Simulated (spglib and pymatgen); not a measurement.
TaReSi: one structure

This cell was written in a non-standard basis with a shifted origin.

```yaml
crystal:
  lattice:
    - [0.00000, -11.41866, 6.63361]
    - [-6.95021, 11.41866, 0.00000]
    - [3.47510, 5.70933, -9.95042]
  atoms:
    - { symbol: Re, position: [0.52283, 0.49996, 0.94175] }
    - { symbol: Re, position: [0.81403, 0.36076, 0.80255] }
    - { symbol: Re, position: [0.78045, 0.92502, 0.86147] }
    - { symbol: Re, position: [0.25903, 0.24536, 0.43255] }
    - { symbol: Re, position: [0.28045, 0.92502, 0.86147] }
    - { symbol: Re, position: [0.55023, 0.10616, 0.29335] }
    - { symbol: Si, position: [0.14106, 0.71663, 0.94469] }
    - { symbol: Si, position: [0.76742, 0.83246, 0.68521] }
    - { symbol: Si, position: [0.29400, 0.85018, 0.70293] }
    - { symbol: Si, position: [0.26146, 0.49714, 0.01457] }
    - { symbol: Si, position: [0.47672, 0.66185, 0.83513] }
    - { symbol: Si, position: [0.78804, 0.51486, 0.03229] }
    - { symbol: Ta, position: [0.70778, 0.66617, 0.84377] }
    - { symbol: Ta, position: [0.86406, 0.09058, 0.69259] }
    - { symbol: Ta, position: [0.03760, 0.27611, 0.06365] }
    - { symbol: Ta, position: [0.45897, 0.24728, 0.00599] }
    - { symbol: Ta, position: [0.34912, 0.08560, 0.68263] }
    - { symbol: Ta, position: [0.25497, 0.67928, 0.86999] }
```

Reduce this cell to its standard setting and name the space group.

Orthorhombic, point group mm2, Pearson symbol oI36; the primitive cell holds 18 atoms. Sites, in one of the equivalent choices of origin:

Space group Ima2 (No. 46); a = 6.9502 Å, b = 11.4187 Å, c = 6.6336 Å, α = β = γ = 90.00°

```
atom  site  symmetry       x       y       z
----  ----  --------  ------  ------  ------
Ta      4b       m..  0.2500  0.6950  0.2088
Ta      4b       m..  0.2500  0.2840  0.2166
Ta      4b       m..  0.2500  0.0025  0.0918
Si      4b       m..  0.2500  0.0274  0.4907
Si      8c         1  0.5044  0.1677  0.0062
Re      4a       ..2  0.0000  0.0000  0.7549
Re      8c         1  0.5348  0.1273  0.3768
```

Structure: Materials Project mp-1188590, relaxed with DFT. Analysis: spglib and pymatgen, 0.01 Å.
